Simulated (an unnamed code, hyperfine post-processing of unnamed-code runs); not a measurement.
# A contact shift by hand: 31P in CuP2H12N2O8F2

A spin-polarised calculation (DFT, PBEsol+U, plane-wave PAW, default files (PAW set soft_2), collinear spin, scalar-relativistic; the unnamed code) with all Cu moments parallel (S = 0.5 each) puts a spin density ρ↑ − ρ↓ of 0.1272 e/Å³, counted along the moments, at one P nucleus (2 Cu through links of 131° (2)). Take g = 2, spin-only moments and Θ = 0 K (a pure Curie law); γ/2π of 31P is 17.2515 MHz/T.

**Task.** Find the contact field, the hyperfine constant and the contact shift at 320 K and 400 K, supposing that the crystal is a paramagnet with these local moments at both.

1. A spin density ρ_s carries a moment density μB ρ_s, and the contact field is B_c = (2μ₀/3) μB ρ_s. For 1 e/Å³ that is 7.769 T, so B_c = 0.9882 T.

2. With H = A S·I summed over the ions, A = γB_c/(2πS) = 17.2515 × 0.9882 / 0.5 = 34.1 MHz.

3. In a field B0 the paramagnet reaches only a fraction of saturation, M/M_sat = g μB (S + 1) B0 / [3 k_B (T − Θ)]. At 320 K this is 2.0991e-03 per tesla, or 1.48 % at 7.05 T.

4. The shift is that fraction of B_c over B0, so B0 drops out: δ = 0.9882 × 2.0991e-03 × 10⁶ = 2070 ppm at 320 K.

5. At 400 K it scales by (320 − Θ)/(400 − Θ) = 0.800, to 1660 ppm.

6. The sign says that the spin at the nucleus is parallel to the Cu moments, as where half-filled orbitals delocalise onto the site. Over this level and the 1 other of the session's ladder with the same moment and an open gap (any hybrids aside), the field runs from 0.988 to 0.996 T. Orbital and pseudocontact parts are not included.

Measured cost of this study's runs, whether or not they are used above (unnamed code, CuP2H12N2O8F2, 27 atoms, k-mesh 4×4×3, cutoff 420 eV), all on 4 threads of Intel Xeon Platinum 8375C at 2.90GHz (Ice Lake), shared host:

| run | level | wall time |
| --- | --- | --- |
| relaxation of atoms and fields at the nuclei | PBEsol+U, spin-polarised | 1.7 min |
| SCF and fields at the nuclei | PBEsol+U, spin-polarised | 24 s |
| SCF and fields at the nuclei | PBEsol, spin-polarised | 17 s |
| SCF and fields at the nuclei | LDA+U, spin-polarised | 18 s |
| SCF and fields at the nuclei (altered settings) | PBEsol+U, spin-polarised | 21 s |

[Hosts, paths, dates, database ids (printed as entryN), source tags and the programs' standing remarks are cut or masked in the printed files.]
